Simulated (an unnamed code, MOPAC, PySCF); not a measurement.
Complex: CHN (SMILES C#N) (first 3 atoms) with AsH3 (SMILES [AsH3]); geometry from B3LYP-D3(BJ)/def2-TZVP, rigid monomers moved along the line of their centres of mass till N2···As4 is 3.91 Å.
(charge 0, multiplicity 1):
```xyz
7

C      0.67961     0.21391    -0.39600
N      1.23491     0.01475     0.58634
H      0.16018     0.39958    -1.30912
As    -0.24435    -0.10799     4.19952
H      0.97854     0.79436     4.28764
H      0.61118    -1.35990     4.06463
H     -0.32403    -0.25173     5.71922
```

Counterpoise-corrected where a basis set is named; no monomer relaxation. Rows marked so take none.

Correlated levels freeze the cores. Filled d and f shells under p-block atoms count as core. CBS: X⁻³ extrapolation of the correlation energy, Hartree–Fock from the larger set. Rows in 3-21G, 6-31G* carry no dispersion term and start afresh at each structure (6-31G* with six Cartesian d functions); the Pople sets are all-electron and without relativity. The state reached by AM1, PM3, PM6, PM7 isn't checked; PM7 holds dispersion and hydrogen-bond terms.

Run with the unnamed code (Gaussian orbitals); MOPAC for AM1, PM3, PM6, PM7 (differences of heats of formation); PySCF for 3-21G rows, 6-31G* rows, the dispersion terms. Values without a source in brackets are computed.

Other levels give for the interaction energy: PBE/def2-TZVPPD -0.64; B3LYP/def2-TZVPPD -0.26; B3LYP-D3(BJ)/def2-TZVPPD -1.01; wB97M-V/def2-TZVPPD -0.94; MP2/CBS(aug-cc-pVDZ, aug-cc-pVTZ) + ΔCCSD(T)/aug-cc-pVDZ -1.00 kcal/mol.

Task: What do these common cheap choices give for the same quantity: AM1, PM3, PM6, PM7, HF/3-21G (no counterpoise), HF/6-31G*, HF/6-31G* (no counterpoise), M06-2X/6-31G* (no counterpoise)?

Result: AM1 -0.13; PM3 1.62; PM6 0.06; PM7 -0.49; HF/3-21G (no counterpoise) -1.30; HF/6-31G* -0.40; HF/6-31G* (no counterpoise) -0.74; M06-2X/6-31G* (no counterpoise) -1.28 kcal/mol. They span -1.30 to 1.62 kcal/mol.

The unnamed code is a quantum-chemistry and plane-wave program.
